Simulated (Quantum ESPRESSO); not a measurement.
**Electric field gradients in BaO (changed cell)**

```yaml
crystal:
  lattice:
    - [3.85682, 0.00000, 0.00000]
    - [-1.92841, 3.34010, 0.00000]
    - [0.00000, 0.00000, 6.52112]
  atoms:
    - { symbol: Ba, position: [0.33333, 0.66667, 0.25000] }
    - { symbol: Ba, position: [0.66667, 0.33333, 0.75000] }
    - { symbol: O, position: [0.00000, 0.00000, 0.50000] }
    - { symbol: O, position: [0.00000, 0.00000, 0.00000] }
```
The cell was made here from a computed Materials Project entry: strained by -2 % along the unique axis and by +1 % across it, atoms relaxed (PBE without dispersion, pw.x of a modified build of Quantum ESPRESSO, symmetry kept). The parent is BaO in P6₃/mmc; whether this form has been observed was not checked. Stability against distortions was not tested.

Computed: field gradients by PBE PAW (JTH datasets; density from pw.x of Quantum ESPRESSO, gradients reconstructed from it by a script), 22.5 Ha, k-mesh 7×7×4 through Γ.

```tsv
site	site symmetry	Vzz (a.u.)	η_Q	∣C_Q∣ (MHz)
Ba (atoms 1, 2)	-6m2	-0.926	0.00	53.3 (¹³⁷Ba)
O (atoms 3, 4)	-3m	-0.053	0.00	0.32 (¹⁷O)
```

Quadrupole moments taken as inputs (sizes, barn, from the tables of PySCF and pymatgen): ¹³⁷Ba 0.245, ¹⁷O 0.0256.

Principal values are ordered |Vxx| ≤ |Vyy| ≤ |Vzz|, η = (Vxx − Vyy)/Vzz, and C_Q = eQVzz/h is given by its size. Cores are frozen. Against all-electron runs on small test molecules, this scheme's |Vzz| missed by −2 to +6 % on O. Ba had no test against all-electron runs. Spin–orbit coupling is left out, a limit on Ba. Static lattice: thermal averaging is not included.
